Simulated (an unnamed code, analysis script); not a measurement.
# MnS (Browneite): a spin model from a few spirals

Spin spirals of MnS (Browneite) were computed at several wavevectors. Derive the leading couplings by hand from a few of them, and predict one that is withheld.

Calculated with the unnamed code; PBE, PAW (library files).

### Step 1. Starting point

Symmetry: F-43m, No. 216, cubic system. The conventional cell has a = 5.600 Å, b = 5.600 Å, c = 5.600 Å, α = 90.00°, β = 90.00°, γ = 90.00°. Nearest to Mn lie 4 S at 2.42 Å. Nearest to S lie 4 Mn at 2.42 Å. Farther neighbours and most contacts between anions are not listed.

### Step 2. One of the runs

input.yaml

```yaml
crystal:
  lattice:
    - [0.0, 2.8, 2.8]
    - [2.8, 0.0, 2.8]
    - [2.8, 2.8, 0.0]
  atoms:
    - { symbol: Mn, position: [0.0, 0.0, 0.0], spin: 4.16, spin_axis: [1.0, 0.0, 0.0] }
    - { symbol: S, position: [0.25, 0.25, 0.25] }
kpoints:
  mp_grid: { grid: [12, 12, 12] }
hamiltonian:
  xc: pbe
scf:
  occupations: { method: fermi_dirac, width: 0.05 }
  max_iter: 120
  convergence: { dr2_threshold: 1.0e-08 }
basis:
  ecutwfc: 420.0
magnetization:
  noncollinear: true
  spin_spiral: { q: [-0.16666667, -0.16666667, 0.0] }
checkpoint:
  read: start
```

The run is started by

```
$ dft run input.yaml --threads 1 --pin off --max-ram 2560MiB --backend cpu --events-out ev --progress --plain --runs-dir out
```

Numbers of over 12 decimals in the logs are rounded to 6 here.

The program printed:

```text
Warning: checkpoint.read: spin treatment differs: saved collinear, current noncollinear; the saved charge density seeds this run and the saved magnetisation is carried along the axis that this deck's starting moments share; the saved density holds an absolute magnetisation of 4.9e0 μB; saved orbitals and DFT+U occupations are not carried; the saved PAW projector densities are carried along that axis
[...]
E_nonlocal   = 279.766837
  E_hartree    = 1148.686118
  E_xc         = -207.957795
  E_vxc        = -229.074317  (∫ρ·V_xc dr)
  E_paw        = -1906.414663  (= ΣΔE_a)
  E_vpaw       = -312.454368  (= ΣTr[D̂ρ^β])
  E_aug_tail   = -0.000008  (compensation charges beyond the density's cutoff)
  E_ewald      = -1724.097164
  E_smearing   = -0.001986  (= −TS)
  E_closure    = 0.000000  (closes the sum)
  Σ components = -4801.930536   (vs F -4801.930536, Δ=0.00e0)
[key lines of the parts left out:]
SCF converged after 7 iterations
Magnetization: |M| = 4.7400 μB,  M = (+4.7400, -0.0000, +0.0000) μB
Free energy (F): -4801.930536 eV
Fermi energy:    7.488818 eV
```

Run time: 1.8 min. Hardware: 1 thread of Arm Neoverse V1, shared host; peak memory 0.84 GiB.

### Step 3. The energies

All runs are this input with another q; energies count from q = 0, for the one Mn atom of the cell, with the moments at 90° to the axis. The moment in the atom's sphere stays within 5 % of 4.16 μB.

| q (reciprocal lattice) | E(q) − E(0) (meV) |
| --- | --- |
| (-0.167, -0.167, 0) | -82.57 |
| (-0.333, -0.333, 0) | -230.22 |
| (-0.5, -0.5, 0) | -295.17 |
| (-0.333, -0.333, 0.333) | -283.83 |
| (-0.167, 0, 0.167) | ? |

Wanted: the energy at q = (-0.167, 0, 0.167).

### Step 4. The model

With E = −Σ J_ij e_i·e_j over ordered pairs of unit vectors, a spiral of cone angle θ has e_i·e_j = cos²θ + sin²θ cos(2π q·n) for atoms a lattice vector n apart. So E(q) − E(0) = sin²θ Σ_shells J_s c_s(q), with c_s(q) = Σ_n [1 − cos(2π q·n)] over the vectors of shell s; here sin²θ = 1.

The nearest 2 shells of Mn: 12 atoms at 3.96 Å and 6 atoms at 5.60 Å.

| q | c_1 | c_2 |
| --- | --- | --- |
| (-0.167, -0.167, 0) | 4 | 3 |
| (-0.333, -0.333, 0) | 12 | 3 |
| (-0.5, -0.5, 0) | 16 | 0 |
| (-0.333, -0.333, 0.333) | 15 | 6 |
| (-0.167, 0, 0.167) | 7 | 6 |

### Step 5. Solving for the couplings

2 wavevectors fix 2 couplings:

- 16 J_1 + 0 J_2 = -295.17 meV, at q = (-0.5, -0.5, 0)
- 15 J_1 + 6 J_2 = -283.83 meV, at q = (-0.333, -0.333, 0.333)

The solution is J_1 = -18.4 meV and J_2 = -1.18 meV. The other points test it:

| q | from the model (meV) | computed (meV) |
| --- | --- | --- |
| (-0.167, -0.167, 0) | -77.35 | -82.57 |
| (-0.333, -0.333, 0) | -224.93 | -230.22 |

At the withheld point, 7 × (-18.4) + 6 × (-1.18) = -136 meV.

### Step 6. An ordering temperature

In mean field, classical unit spins order at k_BT = (2/3) J(q*), where J(q) = J(0) − Σ J_s c_s(q) and q* makes it largest. Here J(0) = 12 × (-18.4) + 6 × (-1.18) = -228 meV. On a grid of twelfths the sum Σ J_s c_s is lowest, -300 meV, at q* = (0.25, 0.5, 0.75) (or a point equivalent to it), so J(q*) = 71.42 meV. T = 2 × 71.42 / (3 × 0.08617) = 553 K.

### Step 7. Outcome

- predicted at the withheld point: -136 meV
- computed there: -142 meV
- J_1: -18.4 meV
- J_2: -1.18 meV
- mean-field temperature by hand: 553 K

In words: The model predicts -136 meV at the withheld point, and the run gave -142 meV, a miss of 1.8 % of the energy range. The points that fix the couplings were chosen among well-conditioned sets, weighing the miss at the visible test points against simple coefficients; there 2 shells miss by up to 5.3 meV, 1.8 % of the range. No spiral was computed at q*, so the order and the temperature extrapolate the model. A least-squares fit of 4 shells to the points with a result, r.m.s. miss 0.071 meV, gives J_1 = -18.0 and J_2 = -0.902 meV and 539 K. Mean field leaves out fluctuations and runs high. No spin–orbit coupling is included. Without a U, semilocal functionals delocalise the d or f electrons of such compounds, which shrinks moments, overestimates superexchange, narrows or closes the gap and can change the order. Energies are free energies at a smearing of 0.05 eV, and with partly filled levels differences shift, at times strongly, as the smearing goes to zero.

[Logs and program files are shortened in this print: banners, set-up blocks, solver, clock and traceback lines can be left out without a mark of their own.]

[Logs are printed without paths, hosts, clocks, repeated set-up lines and the standing remarks that a program may print on its own settings, such as how far it seeks lower states.]

[Hosts, paths, dates, database ids (printed as entryN), source tags and the programs' standing remarks are cut or masked in the printed files.]
